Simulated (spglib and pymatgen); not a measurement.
## Li2VGeO5: one structure

The cell below is in an arbitrary setting: basis, origin, orientation and order of atoms are not standard.

```yaml
crystal:
  lattice:
    - [-6.59841, 6.59841, 0.00000]
    - [0.00000, 6.59841, 4.60743]
    - [6.59841, 6.59841, 4.60743]
  atoms:
    - { symbol: Ge, position: [0.11946, 0.45172, 0.78411] }
    - { symbol: Ge, position: [0.61946, 0.45172, 0.78411] }
    - { symbol: Li, position: [0.36946, 0.95172, 0.78411] }
    - { symbol: Li, position: [0.86946, 0.45172, 0.28411] }
    - { symbol: Li, position: [0.86946, 0.95172, 0.78411] }
    - { symbol: Li, position: [0.36946, 0.45172, 0.28411] }
    - { symbol: O, position: [0.35206, 0.20032, 0.80291] }
    - { symbol: O, position: [0.06586, 0.77272, 0.23051] }
    - { symbol: O, position: [0.88926, 0.41212, 0.55391] }
    - { symbol: O, position: [0.84966, 0.49132, 0.01431] }
    - { symbol: O, position: [0.38686, 0.70312, 0.76531] }
    - { symbol: O, position: [0.67306, 0.13072, 0.33771] }
    - { symbol: O, position: [0.38686, 0.13072, 0.33771] }
    - { symbol: O, position: [0.35206, 0.77272, 0.23051] }
    - { symbol: O, position: [0.63826, 0.20032, 0.80291] }
    - { symbol: O, position: [0.10066, 0.70312, 0.76531] }
    - { symbol: V, position: [0.21406, 0.76252, 0.37871] }
    - { symbol: V, position: [0.52486, 0.14092, 0.18951] }
```

Task: Reduce this cell to its standard setting and name the space group.

Result: Tetragonal, point group 4/mmm, Pearson symbol tP18; the primitive cell holds 18 atoms. Sites, in one of the equivalent choices of origin:

Space group P4/nmm, origin choice 1 (No. 129); a = b = 6.5984 Å, c = 4.6074 Å, α = β = γ = 90.00°

```json
[
 {"atom": "Li", "site": "4e", "symmetry": "..2/m", "x": "0.2500", "y": "0.2500", "z": "0.5000"},
 {"atom": "V", "site": "2c", "symmetry": "4mm", "x": "0.5000", "y": "0.0000", "z": "0.0946"},
 {"atom": "Ge", "site": "2a", "symmetry": "-4m2", "x": "0.0000", "y": "0.0000", "z": "0.0000"},
 {"atom": "O", "site": "2c", "symmetry": "4mm", "x": "0.0000", "y": "0.5000", "z": "0.2698"},
 {"atom": "O", "site": "8i", "symmetry": ".m.", "x": "0.2138", "y": "0.0000", "z": "0.2326"}
]
```

Structure: Materials Project mp-18809, relaxed with DFT. (spglib and pymatgen; tolerance 0.01 Å.)
